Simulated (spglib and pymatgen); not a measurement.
**YPb₃ in Pm-3m**

Space group Pm-3m (No. 221); a = b = c = 4.862 Å, α = β = γ = 90.00°

```
atom  site  symmetry       x       y       z
----  ----  --------  ------  ------  ------
Y       1a      m-3m  0.0000  0.0000  0.0000
Pb      3c    4/mm.m  0.0000  0.5000  0.5000
```

### Question
How many optical modes are there at Γ, of which symmetry, and which show in IR and Raman spectra?

### Answer
Point group m-3m, 4 atoms in the primitive cell, 12 modes. Γ = 3T1u + T2u. Acoustic: T1u. IR active: 2T1u. Raman active: none. Silent: T2u. (Labels as in phonopy's character tables, standard setting.)

The structure is the DFT-relaxed one (GGA, GGA+U or r2SCAN) of Materials Project entry mp-20291. By spglib and pymatgen, symprec 0.01 Å.
